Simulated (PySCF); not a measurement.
Gas-phase reaction: WO3 + H2O = WO2(OH)2

Computed with PySCF (xtb for GFN2) and rigid-rotor harmonic-oscillator thermochemistry at 1 bar. † marks an energy on the PBE0/def2-TZVP geometry and frequencies; other levels use their own. MP2 freezes the core. All species are closed-shell singlets. W: scalar-relativistic def2 core potential, no spin-orbit coupling. MP2 isn't extrapolated to the basis-set limit. Warning, point group unlike the PBE0 one: WO2(OH)2 (GFN2-xTB).

```tsv
level	ΔH°(298 K), kJ
GFN2-xTB	…
HF/def2-TZVP†	-399
MP2/def2-TZVPP†	-314
PBE0/def2-SVP†	…
ωB97X-V/def2-TZVP†	-370
```

Some entries are withheld; supply them.


- GFN2-xTB, ΔH°(298 K), kJ: -344
- PBE0/def2-SVP†, ΔH°(298 K), kJ: -358
